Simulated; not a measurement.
DFT, PBE, plane waves, the program's default PAW files, spin-polarised: TiO, long cell, atoms displaced (from the phase in space group 225, mp-2664) (O10Ti10), 20 atoms, spin-polarised from a ferromagnetic start (1 μB on Ti), ending non-magnetic. Basis and mesh were picked for this test and aren't claimed converged.

| Item | Result |
|---|---|
| cell | 3.03, 3.03, 30.33 Å; 60, 60, 60° |
| distance to the nearest atom | 2.08 to 2.12 Å |
| task | single point |
| k mesh | 6×6×1 |
| hamiltonian.xc | pbe |
| kind of files | paw |
| scf.occupations.method | gaussian |
| scf.occupations.width | 0.05 eV |
| output.forces | true |
| magnetization.spin_polarized | true |
| binding of workers (--pin) | off |
| k-point pools (--kpoint-pools) | 1 |
| memory maximum (--max-ram) | 8GiB |
| accuracy | medium (default) |
| basis.precision | auto (default) |
| basis.xc_grid | 2 (default) |
| scf.eigensolver.kind | auto (default) |
| scf.convergence.dr2_threshold | 1e-07 (default) |
| scf.lower_state_search | light (default) |
| k-points after symmetry (for each spin) | 20 |
| bands at the start | 115 |
| electrons | 180 |
| plane waves at Γ | 3821 |
| cutoff (eV) | 420 |
| FFT grid | 24×24×216 |
| symmetry operations | 1 |

Settings of this run: scf.mixing.algorithm = broyden, scf.mixing.preconditioner = auto; 4 threads.

| iteration | dr2 (eV) | Hψ |
|---|---|---|
| 1 | 1.91e1 | 16790 |
| 2 | 6.60e0 | 7355 |
| 3 | 2.13e0 | 6683 |
| 4 | 2.17e-1 | 6077 |
| 5 | 4.43e-2 | 6288 |
| 6 | 1.11e-2 | 7361 |
| 7 | 5.26e-3 | 6487 |
| 8 | 1.46e-3 | 6295 |
| 9 | 5.35e-4 | 6065 |
| 10 | 1.28e-4 | 6772 |
| 11 | 3.36e-5 | 7972 |
| 12 | 7.58e-6 | 8251 |
| 13 | 3.55e-6 | 8173 |
| 14 | 3.82e-6 | 8073 |
| … | … | … |
| 27 | 1.11e-8 | 4690 |
| 28 | 7.95e-9 | 7407 |
| 29 | 7.75e-9 | 4688 |
| 30 | 7.98e-9 | 6273 |
| 31 | 7.87e-9 | 4600 |
| 32 | 7.92e-9 | 4679 |
| 33 | 8.33e-9 | 6616 |
| 34 | 7.82e-9 | 4639 |
| … | … | … |
| 46 | 7.38e-10 | 7655 |
| 47 | 9.16e-10 | 6204 |
| 48 | 1.02e-9 | 7997 |
| 49 | 5.04e-10 | 19701 |
| 50 | 1.52e-8 | 20347 |
| 51 | 1.00e-7 | 11654 |
| 52 | 1.79e-8 | 9360 |
| 53 | 1.79e-8 | 9360 |

It converged after 53 SCF iterations (all cycles of the run, searches included).

### Question
The cycle is slow. Which setting should be changed?

### Answer
This is not unique; one that fits is scf.mixing.algorithm = auto (default) (18 SCF iterations (all cycles of the run, searches included)) or scf.mixing.algorithm = msr1 (18 SCF iterations (all cycles of the run, searches included)), all else kept. The other changes of this size gave: scf.mixing.algorithm = anderson (27); scf.mixing.preconditioner = kerker (53); scf.mixing.preconditioner = none (61). The first change moves the result by: energy under 0.001 meV/atom, forces (largest component) 0.079 meV/Å, magnetization under 0.001 μB/atom, absolute magnetization under 0.001 μB/atom. Counts are of single runs.

Keys are those of the program.
